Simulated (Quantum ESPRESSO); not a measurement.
Tl₂SnF₆, space group P-3m1 (No. 164):

```
SnTl2F6
1.0
    6.00642     0.00000     0.00000
   -3.00321     5.20171     0.00000
    0.00000     0.00000     4.80758
Tl Sn F
2 1 6
Direct
  0.66667   0.33333   0.31384
  0.33333   0.66667   0.68616
  0.00000   0.00000   0.00000
  0.83789   0.16211   0.76660
  0.16211   0.83789   0.23340
  0.83789   0.67578   0.76660
  0.16211   0.32422   0.23340
  0.32422   0.16211   0.76660
  0.67578   0.83789   0.23340
```
The cell was made here from a computed Materials Project entry: F4 and its equivalents moved by 0.04 Å along (-0.72, 0.42, -0.55), space group kept. The parent is Tl2SnF6 in P-3m1; whether this form has been observed was not checked. Stability against distortions was not tested.

```csv
site,Wyckoff letter,site symmetry
Tl,d,3m
Sn,a,-3m
F,i,m
```

Cores are frozen. Against all-electron runs on small test molecules, this scheme's |Vzz| missed by −6 to +4 % (−29 % in KF) on F. Sn had no test against all-electron runs. Spin–orbit coupling is left out, a limit on Sn.

Q: Where does symmetry force the field gradient to vanish or to be axial, and what does the PAW reconstruction of the field gradient on a scalar-relativistic PBE ground state (a modified build of Quantum ESPRESSO, JTH datasets) give?

A: 
```csv
site,by symmetry,Vzz (a.u.),η_Q
Tl,"axial, η = 0 (an axis of order 3 or more)",under 0.02,–
Sn,"axial, η = 0 (an axis of order 3 or more)",0.228,0.00
F,η is free,1.290,0.14
```
